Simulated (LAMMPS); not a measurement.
Uniaxial tests with the axis varied; first case: a wire of ZnS (zinc blende), 30 Å across along [-1-12] of the conventional cell, 3276 atoms, pulled at 1e+09 /s and 300 K to an engineering strain of 0.35.

Computed with classical MD, pair style sw, file CdTeZnSeHgS0.sw (LAMMPS).

```json
[
 {"axis": "-1-12", "first peak stress": "11 GPa", "Young's modulus": "74 GPa", "strain there": "0.17"},
 {"axis": "001", "first peak stress": "10 GPa", "Young's modulus": "55 GPa", "strain there": "0.25"},
 {"axis": "111", "first peak stress": "15 GPa", "Young's modulus": "83 GPa", "strain there": "0.22"}
]
```
